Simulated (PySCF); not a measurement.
Gas-phase reaction: 4 C3H5 (allyl) + 2 C4H10 (n-butane) = 5 C4H8 (trans-2-butene)

Energies from PySCF (xtb for GFN2), thermal terms from the rigid-rotor harmonic-oscillator model, ideal gas at 1 bar. The comparison is the NASA 1993 polynomial table, which mixes measured and estimated data. S°(298 K) at PBE0/def2-TZVP differs from the NASA 1993 table for C3H5 (allyl) (-17 J/mol/K), C4H10 (n-butane) (-9 J/mol/K); whether the harmonic model or the table's entry is off was not settled. † marks an energy on the PBE0/def2-TZVP geometry and frequencies; other levels use their own. 6-31G* has spherical d functions here. Open shells (unrestricted): C3H5 (allyl) (multiplicity 2); the rest are closed-shell singlets. GFN2 has no spin-polarisation term. The harmonic model lacks anharmonicity and excited electronic states, which grow with temperature; levels with a mode under 35 cm⁻¹ are left out. Internal rotation in C4H10 (n-butane), C4H8 (trans-2-butene) is treated as a harmonic vibration of one conformer, which makes the entropy rough. The table's entry may be an old estimate for C3H5 (allyl), C4H8 (trans-2-butene) (not checked at source). Warning, spin contamination: C3H5 (allyl) (HF/6-31G*).

log10 K (1 bar standard state):

```csv
T (K),table,BLYP/def2-TZVP†,GFN2-xTB,HF/6-31G*
600,29.2,26.8,47.3,5.6
800,18.5,17.8,33.3,1.7
1200,7.9,8.8,19.4,-2.3
1600,2.6,4.3,12.5,-4.2
2500,-3.2,-0.5,5.1,-6.3
```
Ten kJ in ΔG° is worth 0.87 decades in K at 600 K and 0.21 at 2500 K.
